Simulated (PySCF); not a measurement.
Gas-phase reaction: 3 InHCl2 + 2 N + 4 H ⇌ 2 InCl3.NH3 + InH

Energies from PySCF, thermal terms from the rigid-rotor harmonic-oscillator model, ideal gas at 1 bar. † marks an energy on the PBE0/def2-TZVP geometry and frequencies. CCSD(T) freezes the core. Open shells (unrestricted): N (multiplicity 4), H (multiplicity 2); the rest are closed-shell singlets. B3LYP is the form with VWN-RPA correlation. In: scalar-relativistic def2 core potential, no spin-orbit coupling. Adducts (InCl3.NH3) have no counterpoise correction, and HF, PBE, BLYP, B3LYP and PBE0 lack dispersion. InHCl2, InCl3.NH3, InH: computed as isolated molecules; such fragments, hydroxides, amides, oligomers or adducts are transient or little studied in the gas. CCSD(T) isn't extrapolated to the basis-set limit. The harmonic model lacks anharmonicity and excited electronic states, which grow with temperature; levels with a mode under 35 cm⁻¹ are left out. Soft modes under 120 cm⁻¹ make the harmonic entropy rough for InHCl2, InCl3.NH3.

ΔH° and ΔS° at 298 K: B3LYP/def2-TZVP† -2065 kJ, -681 J/K; CCSD(T)/def2-SVP† -1955 kJ, -681 J/K; HF/def2-TZVP† -1344 kJ, -681 J/K; M06-2X/def2-TZVP† -2083 kJ, -681 J/K.

Q: With the heat capacities included, give log10 K (1 bar) at 500, 1000, 1600, 2000, 2500 K from B3LYP/def2-TZVP†, CCSD(T)/def2-SVP†, HF/def2-TZVP†, M06-2X/def2-TZVP†.

A: 
| T (K) | B3LYP/def2-TZVP† | CCSD(T)/def2-SVP† | HF/def2-TZVP† | M06-2X/def2-TZVP† |
|---|---|---|---|---|
| 500 | 179.8 | 168.3 | 104.5 | 181.7 |
| 1000 | 71.0 | 65.3 | 33.4 | 72.0 |
| 1600 | 30.0 | 26.4 | 6.5 | 30.6 |
| 2000 | 16.3 | 13.4 | -2.5 | 16.8 |
| 2500 | 5.4 | 3.1 | -9.7 | 5.8 |
